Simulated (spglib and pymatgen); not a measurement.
Space group Pnma (No. 62); a = 12.351 Å, b = 8.801 Å, c = 8.046 Å, α = 90.00°, β = 90.00°, γ = 90.00°

```tsv
atom	site	symmetry	x	y	z
Dy	4c	.m.	0.1985	0.7500	0.3475
Dy	4c	.m.	0.1885	0.2500	0.3830
Dy	4c	.m.	0.0021	0.2500	0.9489
Dy	8d	1	0.4368	0.0361	0.1748
Co	4c	.m.	0.0082	0.2500	0.5625
Bi	8d	1	0.1733	0.0089	0.0703
```

### Question
Which lines does a powder of this crystal give with Cu Kα radiation (λ = 1.54184 Å)?

### Answer
Simulated powder pattern, Cu Kα, λ = 1.54184 Å (kinematic, ideal powder, no thermal factors, no anomalous dispersion; the 30 strongest lines at most, above 1 %, up to 2θ = 90°):

```
2θ (°)  d (Å)  I/Imax (%)          hkl
------  -----  ----------  -----------
27.24   3.274          11        (221)
30.98   2.887          96        (122)
31.02   2.883          53        (401)
31.08   2.877          14        (302)
31.77   2.816         100        (321)
32.48   2.756         9.3        (031)
33.49   2.676          40        (222)
34.21   2.621          21        (103)
35.52   2.528          13        (420)
36.53   2.460          16        (203)
37.98   2.369         9.2        (213)
41.02   2.200          34        (040)
42.08   2.147         6.1        (223)
43.49   2.081          15        (521)
43.99   2.059         6.5        (600)
44.76   2.025          11        (403)
49.76   1.833         9.1        (602)
50.23   1.816         6.1        (621)
52.31   1.749          17        (441)
54.45   1.685         7.0  (143)+(630)
54.65   1.679         5.9        (523)
56.08   1.640         8.6        (243)
61.09   1.517          13        (722)
61.71   1.503         6.3        (640)
62.32   1.490         8.5        (443)
63.25   1.470         9.3        (524)
63.36   1.468         9.9        (225)
66.39   1.408         6.1        (642)
68.51   1.370         7.8        (162)
68.95   1.362         9.6        (361)
```

Structure: Materials Project mp-1213372, relaxed with DFT. Analysis: spglib and pymatgen, 0.01 Å.
